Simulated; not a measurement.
Consider the energy of configuration A over configuration B. The value is E(A) − E(B).

Cell A: a stack of composition Sc2CO2 on the in-plane vectors of Sc (hcp, P6₃/mmc) (0001), but not a cut of that crystal, 5 atoms, hexagonal cell of 3.32 Å (9.5 Å²), symmetry P3m1, 4.0 Å thick under 16 Å of vacuum, so it may be strained; planes from bottom to top: O | Sc | C | Sc | O, its two faces unlike (dipole correction applied); foreign atoms: C bound to 6 Sc at 2.16–2.48 Å; two times O bound to 3 Sc at 2.04 Å; a model cell; spin state with PBE: run without spin, k-point mesh 16×16×1.
```xyz
5
Lattice="3.3178 0.0000 0.0000 -1.6589 2.8733 0.0000 0.0000 0.0000 20.1170" Properties=species:S:1:pos:R:3 pbc="T T T"
Sc     0.0000     1.9155    11.4053
Sc     1.6589     0.9578     8.8278
C      0.0000     0.0000     9.8319
O      1.6589     0.9578    12.0993
O      0.0000     0.0000     8.1283
```

Cell B: a stack of composition Sc2CO2 on the in-plane vectors of Sc (hcp, P6₃/mmc) (0001), but not a cut of that crystal, 5 atoms, hexagonal cell of 3.32 Å (9.5 Å²), symmetry P-3m1, 4.7 Å thick under 15 Å of vacuum, so it may be strained; planes from bottom to top: O | Sc | C | Sc | O; foreign atoms: C bound to 6 Sc at 2.52 Å; two times O bound to 3 Sc at 2.04 Å; a model cell; partly filled levels (a metallic host or states in the gap) with PBE; spin state with PBE: run without spin, k-point mesh 16×16×1.
```yaml
crystal:
  lattice:
    - [3.31781, 0.00000, 0.00000]
    - [-1.65890, 2.87330, 0.00000]
    - [0.00000, 0.00000, 20.11702]
  atoms:
    - { symbol: Sc, position: [0.33333, 0.66667, 0.58143] }
    - { symbol: Sc, position: [0.66667, 0.33333, 0.41857] }
    - { symbol: C, position: [0.00000, 0.00000, 0.50000] }
    - { symbol: O, position: [0.66667, 0.33333, 0.61646] }
    - { symbol: O, position: [0.33333, 0.66667, 0.38354] }
```

Computed with an electronic-structure code (plane waves, PAW), its PAW set soft_1, cutoff 420 eV, 500 eV for r2SCAN. The structures are at rest with PBE, within the held lattices; other levels are single points on them. Neutral cells; Fermi-Dirac smearing of at most 0.10 eV in the solids, energies taken to zero width. The lattices are those relaxed with PBE or held as stated, so at other levels the solids can be strained, which adds to the spread. A dispersion term (D3(BJ), or D4 for r2SCAN) was computed beside these levels and is taken off wherever the name lacks it. Nuclei at rest; no vibrational terms. The structures are the rest points that the relaxations reached, not proven lowest. No correction for cell size. Cell A has symmetry P3m1 and got no random move, so less symmetric positions, which may lie lower, weren't tried. Cell B has symmetry P-3m1 and got no random move, so less symmetric positions, which may lie lower, weren't tried.

Estimate the value that PBE returns for this input.

-0.53 eV for A less B, so A lies lower.

List the value at the remaining levels and say how far they part.


| Method | value (eV) | less PBE |
|---|---|---|
| r2SCAN | -0.66 | -0.13 |

The levels span 0.13 eV, from r2SCAN (-0.66) to PBE (-0.53).

The program is a quantum-chemistry and plane-wave code.
